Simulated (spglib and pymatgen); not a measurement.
```yaml
crystal:
  lattice:
    - [4.09114, 0.00000, 0.00000]
    - [-2.04557, 3.54303, 0.00000]
    - [0.00000, 0.00000, 5.14388]
  atoms:
    - { symbol: Mn, position: [0.00000, 0.00000, 0.00000] }
    - { symbol: Mn, position: [0.00000, 0.00000, 0.50000] }
    - { symbol: Co, position: [0.33333, 0.66667, 0.75000] }
    - { symbol: Co, position: [0.66667, 0.33333, 0.25000] }
    - { symbol: Ge, position: [0.66667, 0.33333, 0.75000] }
    - { symbol: Ge, position: [0.33333, 0.66667, 0.25000] }
```

Question: Give the reciprocal lattice vectors (with 2π) and the volume of the Brillouin zone.

Answer: rows in 1/Å:
```
1.5358  0.8867  0.0000
0.0000  1.7734  0.0000
0.0000  0.0000  1.2215
```

Zone volume 3.327 Å⁻³.

Question: Reduce the Γ-centred 6×6×5 Monkhorst–Pack mesh by symmetry and time reversal: how many points are left?

Answer: 21 of 180.

Coordinates from mp-20565 of the Materials Project (computed, not measured). (spglib and pymatgen; tolerance 0.01 Å.)
